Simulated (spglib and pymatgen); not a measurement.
# Eu(BRu)4: one structure

```cif
data_B32Eu8Ru32
_chemical_formula_sum 'Eu8 B32 Ru32'
_space_group_name_H-M_alt 'I41/acd :1'
_space_group_IT_number 142
_space_group_name_Hall 'I 4bw 2aw -1bw'
_cell_length_a 7.52660
_cell_length_b 7.52660
_cell_length_c 15.13068
_cell_angle_alpha 90.000
_cell_angle_beta 90.000
_cell_angle_gamma 90.000
loop_
_atom_site_label
_atom_site_type_symbol
_atom_site_symmetry_multiplicity
_atom_site_Wyckoff_symbol
_atom_site_fract_x
_atom_site_fract_y
_atom_site_fract_z
_atom_site_occupancy
Eu1 Eu 8 b 0.00000 0.00000 0.25000 1
B1 B 32 g 0.16935 0.13851 0.08123 1
Ru1 Ru 32 g 0.11403 0.35140 0.18807 1
```

Q: List the strongest reflections for Co Kα radiation (λ = 1.79026 Å).

A: Simulated powder pattern, Co Kα, λ = 1.79026 Å (kinematic, ideal powder, no thermal factors, no anomalous dispersion; the 30 strongest lines at most, above 1 %, up to 2θ = 90°):

```tsv
2θ (°)	I/Imax (%)	hkl
27.38	10	(004)
27.52	11	(200)
30.81	5.1	(202)
31.62	5.8	(211)
37.29	63	(213)
39.21	20	(204)
39.31	7.8	(220)
46.26	43	(116)
46.44	100	(312)
46.88	38	(215)
48.57	10	(224)
51.30	12	(321)
55.30	8.8	(323)
56.49	5.3	(008)
56.81	7.6	(400)
62.79	6.1	(325)
63.97	7.2	(208)
64.19	4.8	(404)
64.26	7.5	(420)
70.99	4.2	(228)
71.20	6.6	(424)
73.19	4.8	(327)
75.91	9.9	(1 1 10)
76.18	13	(336)
76.32	13	(512)
83.30	8.0	(523)
84.30	27	(408)
84.56	11	(440)
89.34	5.8	(2 1 11)
89.73	7.3	(525)
```

Structure: Materials Project mp-1199986, relaxed with DFT. Worked out with spglib and pymatgen to 0.01 Å.
